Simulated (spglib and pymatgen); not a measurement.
**Eu₂BPd₆ in P4/mmm**

Space group P4/mmm (No. 123); a = b = 4.305 Å, c = 8.232 Å, α = β = γ = 90.00°

```tsv
atom	site	symmetry	x	y	z
Eu	2g	4mm	0.0000	0.0000	0.2595
B	1c	4/mmm	0.5000	0.5000	0.0000
Pd	2f	mmm.	0.0000	0.5000	0.0000
Pd	2e	mmm.	0.0000	0.5000	0.5000
Pd	2h	4mm	0.5000	0.5000	0.2580
```

All B atoms are moved by 0.15 Å along [100], the rest is kept.

### Question
Which space group has the crystal after this change?

### Answer
Orthorhombic, point group mm2 (order 4, from 16), Pearson symbol oP9. Sites in one of the equivalent settings:

Space group Pmm2 (No. 25); a = c = 4.305 Å, b = 8.232 Å, α = β = γ = 90.00°

```tsv
atom	site	symmetry	x	y	z
Eu	2g	m..	0.0000	0.2595	0.0000
B	1c	mm2	0.5000	0.0000	0.5348
Pd	1c	mm2	0.5000	0.0000	0.0000
Pd	1a	mm2	0.0000	0.0000	0.5000
Pd	1d	mm2	0.5000	0.5000	0.0000
Pd	1b	mm2	0.0000	0.5000	0.5000
Pd	2h	m..	0.5000	0.2580	0.5000
```

The structure is the DFT-relaxed one (GGA, GGA+U or r2SCAN) of Materials Project entry mp-1225365. Worked out with spglib and pymatgen to 0.01 Å.
